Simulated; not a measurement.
# Cs2KSBr (antiperovskite-derived) (P4/mmm): excitons and absorption by GW and BSE

Aim: the lowest excitons of Cs2KSBr (antiperovskite-derived) (P4/mmm), their binding, and the absorption edge.

Main program and level: unnamed code; G0W0 and the Bethe-Salpeter equation on PBE, plane waves, PAW.

## Step 1: The starting structure

It takes space group P4/mmm (No. 123, tetragonal). Conventional cell: a = 6.602 Å, b = 6.602 Å, c = 5.861 Å, α = 90.00°, β = 90.00°, γ = 90.00°. Br has 8 Cs at 4.41 Å nearest. Nearest to S lie 2 K at 2.93 Å and 4 Cs at 3.30 Å. Nearest to Cs lie 2 S at 3.30 Å and 4 K at 4.41 Å and 4 Br at 4.41 Å. K has 2 S at 2.93 Å nearest. It derives from K3SBr. Farther neighbours and most contacts between anions are not listed.

The structure was relaxed with PBE-D3(BJ). The runs that relaxed it are not among those shown. Spin-orbit coupling is left out unless a step names it. The default PAW set here is soft_2. Its files were made with PBE.

## Step 2: G0W0 for the gap opening

G0W0 replaces the xc potential by the self-energy, built once from these orbitals. Only a window of levels is corrected, while the sums run over the empty bands that the input names.

This step: G0W0 on PBE, plane waves, PAW.

File input.yaml:

```yaml
crystal:
  lattice:
    - [6.6021744674, 0.0, 0.0]
    - [0.0, 6.6021744674, 0.0]
    - [0.0, 0.0, 5.8606464128]
  atoms:
    - { symbol: Br, position: [0.0, 0.0, 0.0] }
    - { symbol: S, position: [0.5, 0.5, 0.5] }
    - { symbol: Cs, position: [0.0, 0.5, 0.5] }
    - { symbol: K, position: [0.5, 0.5, 0.0] }
    - { symbol: Cs, position: [0.5, 0.0, 0.5] }
kpoints:
  mp_grid: { grid: [2, 2, 2] }
hamiltonian:
  xc: pbe
scf:
  occupations: { method: fixed }
gw:
  n_empty_bands: 762
  ecut_chi: 120.0
  qp_bands: [v2, c2]
  qp_kpoints: band_edges
  screening: { model: contour_deformation }
```

Started as:

```sh
$ dft run input.yaml --threads 4 --pin off --max-ram 17510MiB --backend cpu --events-out ev --progress --plain --runs-dir out
```

Numbers of over 12 decimals in the logs are rounded to 6 here.

Log:

```text
Engine: dft, aarch64-unknown-linux-gnu
Pseudopotentials: kind: paw
Pseudopotential: Br, paw, valence charge 7, recommended cutoff 420 eV (normal), Br.paw
Pseudopotential: S, paw, valence charge 6, recommended cutoff 420 eV (normal), S.paw
Pseudopotential: Cs, paw, valence charge 9, recommended cutoff 420 eV (normal), Cs.paw
Pseudopotential: K, paw, valence charge 9, recommended cutoff 420 eV (normal), K.paw
Functional definition: PBE
  parameter kappa = 0.804
  parameter beta = 0.066725
  exchange = pbe_x(kappa = kappa, mu = beta*pi^2/3)
  correlation = pbe_c(beta = beta)
Crystal: 5 atoms, lattice volume = 255.458 Å³
Basis set: ecut = 420 eV, 5003 PW (Γ)
Bands: 25, of which v1, the nominal top of the filled ones, is band 20 counted from 1 (19 counted from 0)
Symmetry: 16 space group operations
Space group: P4/mmm (ITA 123), of the structure as read, at distance tolerance 6.3e-5 Å
k-points: 6 of 8
Non-local potential: Br, projectors of the file, l = 0: 2, l = 1: 2, l = 2: 2
Non-local potential: S, projectors of the file, l = 0: 2, l = 1: 2, l = 2: 2
Non-local potential: Cs, projectors of the file, l = 0: 3, l = 1: 2, l = 2: 2, l = 3: 2
Non-local potential: K, projectors of the file, l = 0: 3, l = 1: 2, l = 2: 2
PAW form: soft (Blöchl's): semilocal exchange-correlation on the pseudo side does not see the compensation charge
PAW one-centre angular grid: Br, 110 points (default); XC on 64 Gauss nodes
PAW one-centre angular grid: S, 110 points (default); XC on 64 Gauss nodes
PAW one-centre angular grid: Cs, 194 points (default); XC on 64 Gauss nodes
PAW one-centre angular grid: K, 110 points (default); XC on 64 Gauss nodes
[...]
0    22      5.5160    -2.7062    -2.9994    -6.1303  0.7919     5.9535     5.9406  root
     1    19      2.7033   -17.5975     1.8333   -14.3502  0.7176     1.5100     1.2893  root ?
     1    20      2.7033   -17.5975     1.8333   -14.3502  0.7176     1.5100     1.2893  root ?
     1    21      5.4622    -3.3615    -2.9444    -6.6982  0.7822     5.8655     5.8544  root
     1    22      5.9859    -4.6251    -3.1386    -8.2405  0.7790     6.4800     6.4627  root
     2    19      2.3669   -17.3028     1.9315   -13.9438  0.7129     1.1468     0.9393  root ?
     2    20      2.6829   -17.4765     1.8258   -14.2307  0.7182     1.4805     1.2629  root ?
     2    21      5.0881    -3.1490    -2.9220    -6.4273  0.7877     5.4531     5.4444  root
     2    22      5.3059    -3.9509    -3.0024    -7.3634  0.7821     5.7281     5.7161  root
     3    19      1.7604   -16.4047     2.0853   -12.9224  0.6983     0.5472     0.3635  root ?
     3    20      2.6169   -17.3621     1.8246   -14.1199  0.7177     1.4170     1.1994  root ?
     3    21      5.9164    -3.3136    -2.9892    -6.6989  0.7844     6.3238     6.3125  root
     3    22      6.3149    -4.2489    -3.1927    -7.9716  0.7666     6.8679     6.8448  root
     4    19      1.7459   -16.3847     2.0790   -12.9047  0.6987     0.5265     0.3449  root ?
     4    20      2.2672   -17.0192     1.9264   -13.6619  0.7128     1.0400     0.8363  root ?
     4    21      6.0580    -2.7951    -3.0804    -6.2640  0.7823     6.4553     6.4465  root
     4    22      6.0644    -4.0614    -3.0622    -7.5510  0.7737     6.5057     6.4917  root
     5    19      1.6534   -16.0758     2.0821   -12.5989  0.6965     0.4379     0.2586  root ?
     5    20      1.6534   -16.0758     2.0821   -12.5989  0.6965     0.4379     0.2586  root ?
     5    21      5.8757    -3.2489    -3.1578    -6.9700  0.7861     6.4656     6.4390  root
     5    22      5.9864    -3.9302    -3.1098    -7.5760  0.7735     6.5460     6.5224  root
[key lines of the parts left out:]
SCF converged after 6 iterations
Free energy (F): -16570.467660 eV
Fermi energy:    2.779545 eV
```

Wall time 2.7 min (4 threads of Arm Neoverse V2, shared host); peak memory 4.5 GiB; 11 min of CPU time.

The column dr2 measures how far the density is from self-consistency, as an energy; F and HF (Harris–Foulkes) agree once it is small.

This step gave:

| Item | Value |
| --- | --- |
| bands summed | 782 |
| RPA ε∞ on this mesh (eigenvalues) | 2.786, 3.320, 3.320 |
| plane waves in the screening matrix | 751 |
| q-points in the mesh | 8 |
| G0W0 gap on the mesh | 2.896 eV |
| k of the valence top | 0, 0, 0 |
| k of the conduction bottom | 0, 0, 0 |
| starting gap on the mesh | 1.169 eV |
| Z at the valence top | 0.7178 |
| Z at the conduction bottom | 0.7949 |
| least direct G0W0 gap on the computed points | 2.896 eV |

The gap on the mesh goes from 1.17 eV to 2.90 eV, a correction of +1.73 eV. The program marks an edge row as in doubt. Between the two edge states, bare exchange in place of the xc potential would open the gap by 6.43 eV, and correlation takes back 4.70 eV.

The least gap on the mesh changes by +1.727 eV; this is taken as a rigid shift (scissors) of the empty bands in the next step.

## Step 3: Excitons and spectrum

Light makes an electron and a hole together. The Bethe-Salpeter equation adds their screened attraction and their exchange, in a window of bands around the gap. The screening is rebuilt for this mesh, statically, with 415 empty bands and 150 eV, which need not match the G0W0 run that gave the shift.

This step: Bethe-Salpeter equation with static RPA screening on PBE, plane waves, PAW.

input.yaml, the sections that differ from step 2:

```yaml
kpoints:
  mp_grid: { grid: [2, 2, 4] }
gw:
  n_empty_bands: 415
  ecut_chi: 150
  qp_bands: [v1, c1]
  qp_kpoints: []
  bse:
    transition_bands: [v6, c5]
    qp_source: scissors
    spin: both
    broadening: 0.1
    e_max: 8
    de: 0.05
    n_excitons: 12
    scissors: 1.727
# crystal, hamiltonian, scf: as in step 2
```

Log:

```text
[...]
Crystal: 5 atoms, lattice volume = 255.458 Å³
Basis set: ecut = 420 eV, 5003 PW (Γ)
Bands: 25, of which v1, the nominal top of the filled ones, is band 20 counted from 1 (19 counted from 0)
Symmetry: 16 space group operations
[...]
k-points: 9 of 16
[...]
SCF iter   1: F=—  HF=-16570.508533 eV  |F-HF|=—  |Δ(HF+E_count)|=         —  Δρ=2.15e-3  dr2=2.91e-2  ethr=1.77e-3  ⟨swp⟩=5.3  Hψ=913  notcnv=0  defer=18
[...]
SCF iter   6: F=-16570.501612 eV  HF=-16570.501612 eV  |F-HF|=9.26e-8  |Δ(HF+E_count)|=   5.37e-7  Δρ=4.82e-6  dr2=6.34e-8  ethr=2.50e-10  ⟨swp⟩=11.2  Hψ=1267  notcnv=0
SCF 1 converged in 6 iterations: F = -16570.501612 eV  dr2 = 6.34e-8
[...]
NSCF: frozen V_eff on 9 k-points
G₀W₀ screening: q 1/9
[... further progress lines ...]
BSE kernel: spin channel 1/2
BSE solve: spin channel 1/2
BSE kernel: spin channel 2/2
BSE solve: spin channel 2/2
SCF converged after 6 iterations
Free energy (F): -16570.501612 eV
[...]
Internal energy: -16570.501612 eV  (E = F + TS)
E sigma→0 (E₀):  -16570.501612 eV
Fermi energy:    2.760870 eV
[...]
--- Band table (eV; the first three rows and the last of 9) ---
  k-point 0: bands = [... 16 lower, 0.5650, 2.4491, 2.7609, 2.7609, 3.9482, 5.5130, 5.7036, 5.9121, ... 1 higher]
  k-point 1: bands = [... 16 lower, 0.4720, 2.0221, 2.7220, 2.7220, 4.5316, 5.8612, 6.0602, 6.2129, ... 1 higher]
  k-point 2: bands = [... 16 lower, 0.4421, 1.6640, 2.6850, 2.6850, 5.4614, 5.9820, 6.2581, 6.4243, ... 1 higher]
  k-point 8: bands = [... 16 lower, 0.4833, 1.4557, 1.6368, 1.6368, 5.8758, 5.9831, 6.5419, 6.5419, ... 1 higher]
--- G₀W₀: static screening alone, 16 q-points, 415 empty bands' worth ---
[...]
no quasiparticle row is asked (gw.qp_kpoints: []): no self-energy is formed
--- BSE, the full Hamiltonian: transition bands 15..25 (1-based), QP source scissors Δ = 1.7270 eV, η = 0.1000 eV ---
  direct gap over the transition bands E_g = 2.9143 eV
  independent-particle ε₂ (isotropic): the first peak in photon energy that reaches 0.5 of the largest value on the photon grid stands at 2.9000 eV
  singlet: D = 522 transitions (at most N_k N_v N_c = 16·6·6), matrices of 0.28 MB by symmetry, their asymmetry as assembled 1.04e-17
    solver: dense (522 poles)
    ε₂ (isotropic): the first peak in photon energy that reaches 0.5 of the largest value on the photon grid stands at 2.1000 eV
    lowest excitons Ω (binding E_g − Ω): Ω1 = 2.0786 eV (0.8358 eV) Ω2 = 2.0786 eV (0.8358 eV) Ω3 = 2.4205 eV (0.4939 eV)
  triplet (exchange-off; dark — its exciton energies are the physical product): D = 522 transitions (at most N_k N_v N_c = 16·6·6), matrices of 0.28 MB by symmetry, their asymmetry as assembled 1.06e-17
    solver: dense (522 poles)
[...]
```

It took 75 s on 4 threads; peak memory 2.1 GiB.

Numbers from this step:

```
RPA ε∞ on this mesh (eigenvalues)                              : 2.460, 3.129, 3.129
lowest singlet exciton                                         : 2.079 eV
binding of the lowest state below the direct gap               : 0.8358 eV
first strong exciton (over a fiftieth of the strongest listed) : 2.079 eV
direct gap of the transition levels                            : 2.914 eV
transitions in the window                                      : 522
lowest triplet exciton                                         : 2.055 eV
triplet binding                                                : 0.8592 eV
```

The binding is 0.94 times the screened Coulomb term of one mesh cell (0.89 eV), so it is not shown settled.

The lowest singlet stands at 2.079 eV, 0.836 eV under the least direct gap on its mesh.

Singlet. Exciton lines, with heights relative to the strongest:

```csv
position (eV),lines merged,label,"weight, relative"
2.079,2,binding 0.836 eV,100
2.420,1,binding 0.494 eV,31
2.798,2,binding 0.116 eV,0.0
2.873,2,binding 0.041 eV,17
3.313,1,0.399 eV above the gap,0.0
3.318,1,0.403 eV above the gap,0.0
3.471,2,0.556 eV above the gap,6.1
3.489,1,0.575 eV above the gap,3.5
```

Labels count from the least direct gap. A state built on deeper or higher bands can be bound though it lies near or above that gap.

The ε₂ has structure finer than the step of the table below, so its rows give means over 0.25 eV, whole bins alone (the curve runs from 0 to 8 eV). Peaks (eV: height): BSE xx=yy 2.100: 3.31, 3.700: 2.31, 4.150: 4.43, 4.650: 2.43; BSE zz 2.400: 2.07, 3.950: 4.47, 5.700: 1.29, 6.700: 1.47; no interaction, no local fields xx=yy 5.050: 1.78, 6.250: 2.76, 6.950: 2.33, 7.450: 1.84; no interaction, no local fields zz 4.700: 1.28, 5.500: 2.73, 6.700: 1.27, 7.700: 1.73.

Lorentzian half-width 0.1 eV; transition window only. Limits: finite bands, cutoff and mesh; no spin-orbit coupling; coarse k mesh; exciton not shown settled in the k mesh. ε₂ against photon energy; means over each step:

```csv
photon energy (eV),BSE xx=yy,BSE zz,"no interaction, no local fields xx=yy","no interaction, no local fields zz"
0.25,0.00599,0.00290,0.00183,0.00103
0.50,0.0128,0.00607,0.00377,0.00210
0.75,0.0218,0.00986,0.00593,0.00326
1.00,0.0353,0.0149,0.00848,0.00458
1.25,0.0600,0.0222,0.0117,0.00615
1.50,0.119,0.0347,0.0160,0.00813
1.75,0.359,0.0609,0.0225,0.0108
2.00,2.10,0.143,0.0333,0.0147
2.25,1.19,0.742,0.0559,0.0210
2.50,0.289,1.31,0.125,0.0337
2.75,0.428,0.257,0.620,0.0689
3.00,0.427,0.144,1.03,0.276
3.25,0.307,0.200,0.351,0.878
3.50,0.900,0.480,0.960,0.205
3.75,1.75,1.44,0.380,0.0852
4.00,2.25,3.59,0.178,0.0878
4.25,2.75,1.11,0.396,0.159
4.50,2.17,0.511,0.519,0.433
4.75,1.69,0.935,1.12,0.927
5.00,1.06,0.672,1.61,0.593
5.25,1.29,0.568,1.35,1.18
5.50,1.05,1.04,0.760,2.38
5.75,0.833,0.938,1.40,1.35
6.00,1.46,0.419,1.99,0.803
6.25,0.856,0.835,2.56,0.645
6.50,0.496,0.973,1.94,0.594
6.75,0.683,1.25,1.94,0.991
7.00,0.377,0.592,1.93,0.982
7.25,0.188,0.271,1.50,1.37
7.50,0.154,0.236,1.52,1.61
7.75,0.0668,0.0823,0.916,1.70
```

## Step 4: Results

```yaml
direct_gap_of_the_transition_levels: 2.914 eV
lowest_singlet_exciton: 2.079 eV (not shown settled in the k mesh)
binding_of_the_lowest_state_below_the_direct_gap: 0.836 eV (not shown settled in the k mesh)
first_strong_exciton_over_a_fiftieth_of_the_strongest_listed: 2.079 eV (not shown settled in the k mesh)
lowest_triplet_exciton: 2.055 eV (not shown settled in the k mesh)
bse_settings: 2×2×4 mesh, bands v6 to c5, scissors 1.727 eV, screening to 150 eV, broadening 0.1 eV
known_limits: not at the basis limit; no spin-orbit coupling; coarse k mesh
```

**Reading.** The lowest singlet lies at 2.079 eV, 0.836 eV below the direct gap of 2.914 eV and is bright. The lowest triplet lies 23 meV below the lowest singlet; electron-hole exchange lifts the singlet. Averaged over the axes and within the window, the tallest peak of ε₂ lies at 6.2 eV without the electron-hole interaction and at 4.2 eV with it (not always the same feature), and its height goes from 2.1 to 3.6; the share of the area under ε₂ that lies below the direct gap goes from 4 % (broadening alone) to 17 %. One cell of this mesh carries a screened Coulomb term of about 0.89 eV (Madelung constant of a cube times e² over ε∞ and the supercell's size, a rough estimate for this lattice), and the binding is 0.94 times that, so much of it may be the mesh's own, and it is not shown settled. Screening is static and electronic alone, with no phonons, and the spectrum holds only transitions inside the band window. The 2×2×2 mesh is coarse for this cell (its supercell is 12 Å along the shortest edge). The RPA ε∞ on it, from the PBE start, is 2.79 and 3.32; such meshes misread the long-range screening, most where the gap is narrow. The many-body steps are scalar-relativistic: spin-orbit coupling is not in them. The program marks a band-edge row as in doubt, so the gap is less sure than its digits.

[Paths, hosts, dates, memory and timing lines, banners, echoed tables and standing remarks are left out of the program output.]

[Logs are printed without paths, hosts, clocks, repeated set-up lines and the standing remarks that a program may print on its own settings, such as how far it seeks lower states.]

[Runs of the session that timed out or met a known fault of the program may be left out.]

[Cells called generated may have been cut or substituted from an entry of the Crystallography Open Database or the Materials Project.]

[Hosts, paths, dates, database ids (printed as entryN), source tags and the programs' standing remarks are cut or masked in the printed files.]
